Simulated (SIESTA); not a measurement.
Band structure of Al5CuMo2 (P1, 8 atoms in the cell).

```
CELL_PARAMETERS angstrom
      3.76951     0.00000     0.00000
      0.00000     3.76951     0.00000
      0.00000     0.00000     8.26475
ATOMIC_POSITIONS crystal
  Al 0.99873 0.49278 0.26352
  Al 0.99898 0.50284 0.73867
  Al 0.49827 0.99795 0.26374
  Al 0.49575 0.00165 0.73419
  Al 0.49886 0.48993 0.99849
  Cu 0.00396 0.00420 0.50076
  Mo 0.00121 0.00202 0.99855
  Mo 0.50424 0.50864 0.50208
```

Level of theory: GGA PBEsol, numerical atomic orbitals TZP, PseudoDojo PBEsol standard norm-conserving potentials (rewritten from UPF to PSML) in SIESTA.

Settings: XC.functional = GGA; XC.authors = PBEsol; potentials = PseudoDojo PBEsol standard; PAO.BasisSize = TZP; PAO.EnergyShift = 0.01 Ry; MeshCutoff = 300 Ry; kgrid.MonkhorstPack = 5 5 3; OccupationFunction = FD; ElectronicTemperature = 0.1 eV; MaxSCFIterations = 150; SCF.Mixer.Method = Pulay; SCF.Mixer.Weight = 0.1; SCF.Mixer.History = 6; SCF.DM.Tolerance = 1.0E-05.

The starting cell comes from a database of computed structures (which also holds hypothetical and non-ambient phases and stackings), without a prior relaxation at this level. Its atoms were displaced at random from the sites of space group no. 123. Spin polarisation is off. Values carry the incompleteness of an atom-centred basis.

Levels in eV from the Fermi level, bands 28 to 33:
```csv
point,28,29,30,31,32,33
Γ,-0.75,-0.70,-0.66,-0.48,-0.45,1.38
X,-1.41,-1.26,-0.88,-0.73,0.55,0.83
M,-2.20,-1.80,-1.16,-1.16,0.61,0.76
Z,-0.90,-0.75,-0.70,0.85,0.85,1.27
R,-1.55,-1.52,-1.09,-0.69,0.55,0.84
A,-1.66,-1.22,-1.22,-0.26,0.54,0.61
```

Bands cross the Fermi level along this path, so the cell is metallic at this level.

Higher empty bands are left out: an atom-centred basis made for the valence describes them poorly.
